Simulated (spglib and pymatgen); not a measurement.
Eu2(ZnNi)5 in Pmmm

Space group Pmmm (No. 47); a = 3.937 Å, b = 5.259 Å, c = 8.940 Å, α = 90.00°, β = 90.00°, γ = 90.00°

```
atom  site  symmetry       x       y       z
----  ----  --------  ------  ------  ------
Eu      1e       mmm  0.0000  0.5000  0.0000
Eu      1c       mmm  0.0000  0.0000  0.5000
Zn      1b       mmm  0.5000  0.0000  0.0000
Zn      4v       m..  0.5000  0.2527  0.2571
Ni      2r       mm2  0.0000  0.5000  0.3422
Ni      2q       mm2  0.0000  0.0000  0.1663
Ni      1h       mmm  0.5000  0.5000  0.5000
```

Problem. Decompose the zone-centre vibrations into irreducible representations and say which are IR or Raman active.

Solution. Point group mmm, 12 atoms in the primitive cell, 36 modes. Γ = 4Ag + B1g + 3B2g + 4B3g + Au + 8B1u + 8B2u + 7B3u. Acoustic: B1u + B2u + B3u. IR active: 7B1u + 7B2u + 6B3u. Raman active: 4Ag + B1g + 3B2g + 4B3g. Silent: Au. (Labels as in phonopy's character tables, standard setting.)

The structure is the DFT-relaxed one (GGA, GGA+U or r2SCAN) of Materials Project entry mp-1225527. Worked out with spglib and pymatgen to 0.01 Å.
